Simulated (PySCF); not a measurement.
**A small calculation by hand: oscillator strength and radiative lifetime**

C2H7BeN, SMILES [BeH][N](C)C.

Coordinates come from a B3LYP-D3(BJ)/def2-SVP optimisation.

TDDFT-PBE0/def2-SVPD (PySCF) puts the first singlet state with f over 0.02 at 5.71 eV (vertical), with the transition dipole (0.000, 0.000, -0.994) in atomic units.

### Question
Find the oscillator strength, the wavelength and the radiative lifetime that this transition would have in vacuum if emission retraced absorption.

### Answer

|μ|² = 0.9880 au, so |μ| = 2.53 D. ΔE = 5.71/27.211 = 0.2098 hartree. f = (2/3) ΔE |μ|² = 0.138 (the program prints 0.138).
λ = 1239.84/5.71 = 217 nm; ν = 46054 cm⁻¹.
Einstein's coefficient A = 0.6670 ν² f s⁻¹ (ν in cm⁻¹) = 2.0e8 s⁻¹, so τ = 1/A = 5.1 ns. This state is S3; the lower singlets have f = 0.000, 0.000. The figure is the radiative limit of this one transition; relaxation, internal conversion, crossing to triplets and a medium change what is measured.
